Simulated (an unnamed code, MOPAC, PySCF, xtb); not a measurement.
Potential energy curve for CH (cation, charge +1), singlet.

Levels of theory: UHF/cc-pVQZ (unnamed code); UKS-BP86/6-31G* = unrestricted BP86/6-31G*, spherical d (PySCF); NEVPT2 = SC NEVPT2 on CASSCF(4,5)/cc-pVQZ, frozen core in the unnamed code; PM6, restricted, heats of formation (MOPAC); GFN1-xTB (xtb).

Energies are in kJ/mol, each relative to the lowest point of its own curve near equilibrium.

```json
[
 {"R / Å": "0.85", "UHF": "176.2", "UKS-BP86/6-31G*": "212.4", "NEVPT2": "191.6", "PM6": "82.8", "GFN1-xTB": "182.5"},
 {"R / Å": "0.92", "UHF": "80.3", "UKS-BP86/6-31G*": "105.5", "NEVPT2": "92.4", "PM6": "41.2", "GFN1-xTB": "84.3"},
 {"R / Å": "0.96", "UHF": "45.8", "UKS-BP86/6-31G*": "65.5", "NEVPT2": "55.7", "PM6": "24.3", "GFN1-xTB": "49.5"},
 {"R / Å": "1.03", "UHF": "11.0", "UKS-BP86/6-31G*": "22.1", "NEVPT2": "16.9", "PM6": "5.9", "GFN1-xTB": "13.9"},
 {"R / Å": "1.09", "UHF": "0.4", "UKS-BP86/6-31G*": "4.6", "NEVPT2": "2.5", "PM6": "0.1", "GFN1-xTB": "1.5"},
 {"R / Å": "1.10", "UHF": "0.0", "UKS-BP86/6-31G*": "3.1", "NEVPT2": "1.4", "PM6": "0.0", "GFN1-xTB": "0.6"},
 {"R / Å": "1.14", "UHF": "1.3", "UKS-BP86/6-31G*": "0.0", "NEVPT2": "0.0", "PM6": "1.6", "GFN1-xTB": "0.0"},
 {"R / Å": "1.17", "UHF": "5.1", "UKS-BP86/6-31G*": "0.5", "NEVPT2": "1.7", "PM6": "4.9", "GFN1-xTB": "2.0"},
 {"R / Å": "1.18", "UHF": "6.9", "UKS-BP86/6-31G*": "1.1", "NEVPT2": "2.7", "PM6": "6.4", "GFN1-xTB": "3.1"},
 {"R / Å": "1.26", "UHF": "27.2", "UKS-BP86/6-31G*": "12.6", "NEVPT2": "17.1", "PM6": "24.2", "GFN1-xTB": "17.8"},
 {"R / Å": "1.33", "UHF": "52.0", "UKS-BP86/6-31G*": "29.4", "NEVPT2": "36.2", "PM6": "47.1", "GFN1-xTB": "37.6"},
 {"R / Å": "1.43", "UHF": "93.8", "UKS-BP86/6-31G*": "59.3", "NEVPT2": "69.5", "PM6": "88.4", "GFN1-xTB": "72.7"},
 {"R / Å": "1.56", "UHF": "152.7", "UKS-BP86/6-31G*": "102.2", "NEVPT2": "116.7", "PM6": "151.0", "GFN1-xTB": "122.0"},
 {"R / Å": "1.71", "UHF": "216.0", "UKS-BP86/6-31G*": "150.7", "NEVPT2": "170.0", "PM6": "227.1", "GFN1-xTB": "177.0"},
 {"R / Å": "1.87", "UHF": "253.9", "UKS-BP86/6-31G*": "197.3", "NEVPT2": "220.9", "PM6": "304.7", "GFN1-xTB": "230.9"},
 {"R / Å": "2.05", "UHF": "274.8", "UKS-BP86/6-31G*": "241.7", "NEVPT2": "268.6", "PM6": "381.6", "GFN1-xTB": "283.7"},
 {"R / Å": "2.32", "UHF": "294.5", "UKS-BP86/6-31G*": "286.0", "NEVPT2": "320.5", "PM6": "472.3", "GFN1-xTB": "345.5"},
 {"R / Å": "2.49", "UHF": "302.7", "UKS-BP86/6-31G*": "299.3", "NEVPT2": "342.7", "PM6": "515.2", "GFN1-xTB": "374.2"},
 {"R / Å": "2.79", "UHF": "311.8", "UKS-BP86/6-31G*": "311.9", "NEVPT2": "367.0", "PM6": "569.5", "GFN1-xTB": "409.0"},
 {"R / Å": "3.04", "UHF": "316.4", "UKS-BP86/6-31G*": "318.2", "NEVPT2": "—", "PM6": "599.1", "GFN1-xTB": "425.9"},
 {"R / Å": "3.46", "UHF": "320.6", "UKS-BP86/6-31G*": "322.4", "NEVPT2": "—", "PM6": "628.9", "GFN1-xTB": "—"},
 {"R / Å": "3.92", "UHF": "322.6", "UKS-BP86/6-31G*": "321.2", "NEVPT2": "—", "PM6": "645.7", "GFN1-xTB": "—"},
 {"R / Å": "4.50", "UHF": "323.6", "UKS-BP86/6-31G*": "315.6", "NEVPT2": "—", "PM6": "656.6", "GFN1-xTB": "—"}
]
```

At the longest distance, 4.50 Å, PM6 lies highest above its minimum (656.6 kJ/mol) and UKS-BP86/6-31G* lowest (315.6 kJ/mol).

A dash means that the run gave no value there, or that the column was ended at a point which the program doubted or which failed a test of continuity chosen for this set; such a test can also cut sound points.

The unrestricted determinant behind UHF is spin-contaminated at 0.85 to 4.50 Å (<S²> up to 1.1, against 0.00 for a pure singlet). The unrestricted determinant behind UKS-BP86/6-31G* is spin-contaminated at 0.85 to 4.50 Å (<S²> up to 1.0, against 0.00 for a pure singlet). The restricted form behind PM6 keeps the bonding electrons paired and can't separate into open-shell fragments.
